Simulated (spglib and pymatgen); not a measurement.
```
CELL_PARAMETERS angstrom
      6.78517     0.00000     0.00000
      0.00000     5.24490     0.00000
      0.00000     0.00000     9.71247
ATOMIC_POSITIONS crystal
  Pr 0.80659 0.25000 0.91465
  Pr 0.19341 0.75000 0.08535
  Pr 0.69341 0.75000 0.41465
  Pr 0.30659 0.25000 0.58535
  Pr 0.50029 0.75000 0.80751
  Pr 0.49971 0.25000 0.19249
  Pr 0.99971 0.25000 0.30751
  Pr 0.00029 0.75000 0.69249
  Ga 0.72050 0.75000 0.09449
  Ga 0.27950 0.25000 0.90551
  Ga 0.77950 0.25000 0.59449
  Ga 0.22050 0.75000 0.40551
```

Task: Give the reciprocal lattice vectors (with 2π) and the volume of the Brillouin zone.

Result: rows in 1/Å:
```
0.9260  0.0000  0.0000
0.0000  1.1980  0.0000
0.0000  0.0000  0.6469
```

Zone volume 0.7176 Å⁻³.

Task: How many irreducible k-points remain of a Γ-centred 4×4×4 mesh, with time reversal?

Result: 27 of 64.

Structure: Materials Project mp-623027, relaxed with DFT. Worked out with spglib and pymatgen to 0.01 Å.
